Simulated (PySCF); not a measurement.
Gas-phase reaction: 2 AlH + 3 Cl₂ + N₂ + 2 H₂ → 2 AlCl₃.NH₃

Method: PySCF energies (xtb for GFN2) plus ideal-gas RRHO corrections (1 bar). † marks an energy on the PBE0/def2-TZVP geometry and frequencies; other levels use their own. MP2 freezes the core. 6-31G* has spherical d functions here. All species are closed-shell singlets. B3LYP is the form with VWN-RPA correlation. Adducts (AlCl₃.NH₃) have no counterpoise correction, and HF, PBE, BLYP, B3LYP and PBE0 lack dispersion. MP2 isn't extrapolated to the basis-set limit; its ΔH°(298 K) is -2195.0 kJ in def2-SVP and -2161.4 kJ in def2-TZVPP. The harmonic model lacks anharmonicity and excited electronic states, which grow with temperature; levels with a mode under 35 cm⁻¹ are left out. Soft modes under 120 cm⁻¹ make the harmonic entropy rough for AlCl₃.NH₃.

```
level               ΔE electronic, kJ  ΔH°(298 K), kJ  ΔS°(298 K), J/K  ΔG°(1600 K), kJ
------------------  -----------------  --------------  ---------------  ---------------
B3LYP/def2-TZVP†                -2075           -1964             -752             -768
BLYP/def2-TZVP†                 -1954           -1843             -752             -647
GFN2-xTB                        -2210           -2105             -731             -953
HF/6-31G*                       -2215           -2095             -759             -881
HF/def2-TZVP†                   -2158           -2047             -752             -851
M06-2X/def2-TZVP†               -2200           -2089             -752             -893
MP2/def2-SVP†                   -2306           -2195             -752             -999
r2SCAN/def2-TZVP†               -2265           -2153             -752             -958
LDA/def2-TZVP†                  -2298           -2187             -752             -991
ωB97X-V/def2-TZVP†              -2212           -2101             -752             -905
```
ΔH° is lowest at MP2/def2-SVP† and highest at BLYP/def2-TZVP†. No reference value is set beside these.
